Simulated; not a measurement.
The lowest singlet and triplet of H4Si2 (SMILES [SiH2]=[SiH2]); geometries from B3LYP-D3(BJ)/def2-TZVP, each state relaxed from the structure named, with no frequency check.
Singlet (charge 0, multiplicity 1):
```xyz
6

Si    -1.06325    -0.03369     0.18322
Si     1.06325     0.03369    -0.18322
H     -1.87856     1.17244    -0.07377
H     -1.80227    -1.28606    -0.08306
H      1.87856    -1.17244     0.07377
H      1.80227     1.28606     0.08306
```
Triplet (charge 0, multiplicity 3):
```xyz
6

Si    -1.141    -0.207    -0.071
Si     1.142     0.207    -0.051
H     -1.942     1.025    -0.283
H     -1.688    -0.946     1.101
H      1.947    -1.024    -0.253
H      1.670     0.943     1.132
```

A positive gap puts the triplet lower; no zero-point energy. R- takes a restricted singlet. The triplet is unrestricted in single-reference levels. Active spaces average the two states.

Correlated levels freeze the cores.

Programs: an electronic-structure code. Each number belongs to the level named beside it.

Question: Estimate the gap E(singlet) − E(triplet), adiabatic that R-SCS-MP2/cc-pV(T+d)Z returns for this input.

Answer: -23.1 kcal/mol

Question: What is the computed gap E(singlet) − E(triplet), adiabatic (R-r2SCAN/def2-TZVPP)?

Answer: -17.3 kcal/mol

Question: Predict the gap E(singlet) − E(triplet), adiabatic from SA-CASSCF(2,2)/cc-pV(T+d)Z.

Answer: -16.4 kcal/mol

Doubts at one or more of the structures used: a restricted determinant that unrestricted orbitals would lower (R-SCS-MP2/cc-pV(T+d)Z).
